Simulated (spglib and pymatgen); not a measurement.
KSc₂F₇: a form to analyse

An unreduced description of a crystal follows.

```cif
data_F7KSc2
_chemical_formula_sum 'F7 K1 Sc2'
_space_group_name_H-M_alt 'P 1'
_space_group_IT_number 1
_cell_length_a 10.58962
_cell_length_b 11.33707
_cell_length_c 6.22426
_cell_angle_alpha 142.616
_cell_angle_beta 148.285
_cell_angle_gamma 20.922
loop_
_space_group_symop_operation_xyz
  'x, y, z'
loop_
_atom_site_label
_atom_site_type_symbol
_atom_site_fract_x
_atom_site_fract_y
_atom_site_fract_z
_atom_site_occupancy
F1 F 0.62025 0.27014 0.06806 1
F2 F 0.02665 0.27014 0.06806 1
F3 F 0.15668 0.77014 0.44658 1
F4 F 0.49022 0.77014 0.68954 1
F5 F 0.32345 0.77014 0.06806 1
F6 F 0.77816 0.77014 0.68954 1
F7 F 0.86874 0.77014 0.44658 1
K1 K 0.32345 0.27014 0.06806 1
Sc1 Sc 0.13003 0.77014 0.06806 1
Sc2 Sc 0.51687 0.77014 0.06806 1
```

Task: Determine the space group and list the independent atoms.

Result: Orthorhombic, point group mmm, Pearson symbol oS20; the primitive cell holds 10 atoms. Sites, in one of the equivalent choices of origin:

Space group Cmmm (No. 65); a = 6.544 Å, b = 10.590 Å, c = 4.048 Å, α = β = γ = 90.00°

```json
[
 {"atom": "K", "site": "2a", "symmetry": "mmm", "x": "0.0000", "y": "0.0000", "z": "0.0000"},
 {"atom": "Sc", "site": "4j", "symmetry": "m2m", "x": "0.5000", "y": "0.1934", "z": "0.5000"},
 {"atom": "F", "site": "4i", "symmetry": "m2m", "x": "0.0000", "y": "0.2968", "z": "0.0000"},
 {"atom": "F", "site": "8q", "symmetry": "..m", "x": "0.1893", "y": "0.1440", "z": "0.5000"},
 {"atom": "F", "site": "2c", "symmetry": "mmm", "x": "0.0000", "y": "0.5000", "z": "0.5000"}
]
```

Structure: Materials Project mp-28439, relaxed with DFT. Analysis: spglib and pymatgen, 0.01 Å.
